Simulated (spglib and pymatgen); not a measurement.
Space group R-3m, hexagonal axes (No. 166); a = b = 4.0714 Å, c = 19.4052 Å, α = β = 90.00°, γ = 120.00°

| atom | site | symmetry | x | y | z |
|---|---|---|---|---|---|
| Li | 3b | -3m | 0.0000 | 0.0000 | 0.5000 |
| Tb | 3a | -3m | 0.0000 | 0.0000 | 0.0000 |
| Se | 6c | 3m | 0.0000 | 0.0000 | 0.2489 |

Question: List the strongest reflections for neutron radiation (λ = 1.5401 Å).

Answer: Simulated powder pattern, neutron, λ = 1.5401 Å (kinematic, ideal powder, no thermal factors, coherent scattering alone; the 30 strongest lines at most, above 1 %, up to 2θ = 90°):

```tsv
2θ (°)	I/Imax (%)	hkl
13.67	29	(0003)
25.65	28	(1 0 -1 1)
26.87	32	(0 1 -1 2)
27.55	10	(0006)
31.33	100	(1 0 -1 4)
34.32	18	(0 1 -1 5)
41.39	9.5	(1 0 -1 7)
44.45	53	(1 1 -2 0)
45.33	51	(0 1 -1 8)
46.73	17	(1 1 -2 3)
52.03	7.8	(0 2 -2 1)
52.71	9.5	(2 0 -2 2)
53.10	19	(1 1 -2 6)
53.87	9.1	(1 0 -1 10)
55.39	37	(0 2 -2 4)
56.87	12	(0 0 0 12)
57.34	7.3	(2 0 -2 5)
62.70	14	(1 1 -2 9)
65.36	29	(2 0 -2 8)
70.79	9.9	(2 1 -3 1)
71.36	12	(1 2 -3 2)
73.63	49	(2 1 -3 4)
74.91	48	(1 1 -2 12)
75.32	10	(1 2 -3 5)
81.87	22	(3 0 -3 0)
82.49	43	(1 2 -3 8)
83.51	7.4	(3 0 -3 3)+(0 3 -3 3)
84.36	21	(1 0 -1 16)
88.39	9.6	(3 0 -3 6)+(0 3 -3 6)
89.01	9.5	(2 1 -3 10)
```

Coordinates from mp-15793 of the Materials Project (computed, not measured). Worked out with spglib and pymatgen to 0.01 Å.
